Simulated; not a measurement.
A run for the program: R-PBE0/def2-TZVPP on C2H8BN (SMILES BN(C)C), a point of a torsion scan.

Input for the program:
```yaml
crystal:
  periodic: [false, false, false]
  atoms:
    - {symbol: B, position_ang: [-0.82949921, 1.24403592, 0.56107485]}
    - {symbol: N, position_ang: [-0.21574205, 0.22126713, -0.13752217]}
    - {symbol: C, position_ang: [0.02844657, -1.09577111, 0.40266223]}
    - {symbol: C, position_ang: [-0.05071394, 0.23467031, -1.57490023]}
    - {symbol: H, position_ang: [-1.44268818, 2.06152687, -0.01293553]}
    - {symbol: H, position_ang: [-0.88590618, 1.16692009, 1.73054330]}
    - {symbol: H, position_ang: [-0.70290140, -1.80761508, 0.00601875]}
    - {symbol: H, position_ang: [-0.05746815, -1.07427325, 1.48592293]}
    - {symbol: H, position_ang: [1.02911587, -1.45118123, 0.13320424]}
    - {symbol: H, position_ang: [-0.29902286, 1.21668382, -1.96748999]}
    - {symbol: H, position_ang: [0.98663625, 0.00208220, -1.83750103]}
    - {symbol: H, position_ang: [-0.69529985, -0.51160288, -2.05283846]}
basis:
  gaussian:
    orbitals: def2-TZVPP
hamiltonian:
  xc: {name: PBE0}
scf: {lower_state_search: off}
```

Problem. Give the final energy of this run.

Solution. -160.4974 hartree.
